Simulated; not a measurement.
Band structure of PbBrF (P1, 6 atoms in the cell).

```xyz
6
Lattice="4.1851 0.0000 0.0000 0.0000 4.1851 0.0000 0.0000 0.0000 7.6623" Properties=species:S:1:pos:R:3 pbc="T T T"
Pb    -0.1003     2.1895     6.1947
Pb     2.1071     0.0491     1.3730
Br     2.1116    -0.0559     4.9664
Br     0.0342     2.1473     2.7307
F      2.0245     1.9734    -0.0078
F      0.1005    -0.0258     0.0676
```

Computed with LDA (PW92), PAW files made with PBE (plane waves).

Settings: basis.ecutwfc = 30.9 Ry; kpoints.mp_grid.grid = 4 4 2; hamiltonian.xc = lda; hamiltonian.pseudopotentials = {kind: paw} (an earlier, softer set of the program's PAW files); scf.occupations.method = fixed; kpoints.band_path.npoints = 8.

The starting cell comes from a database of computed structures (which also holds hypothetical and non-ambient phases and stackings), without a prior relaxation at this level. Its atoms were displaced at random from the sites of space group no. 129. Spin-orbit coupling is off.

Q: Predict the gap along the standard path and the places of the band edges.

A: The gap along the path is 2.32 eV, direct at Z to within 0.01 eV.

Levels in eV from the top of the valence band on the path, bands 25 to 32:
```csv
point,25,26,27,28,29,30,31,32
Γ,-1.47,-0.74,-0.73,-0.33,3.11,4.34,5.46,5.64
X,-0.95,-0.60,-0.46,-0.29,3.49,3.91,4.63,5.05
M,-1.25,-1.23,-0.84,-0.70,3.78,3.86,4.94,5.13
Z,-1.48,-0.60,-0.59,0.00,2.32,3.80,5.57,5.72
R,-0.97,-0.61,-0.46,-0.36,3.34,3.59,4.63,4.79
A,-1.87,-1.80,-1.14,-0.98,4.06,4.34,4.70,4.99
```

Keys are those of the program.
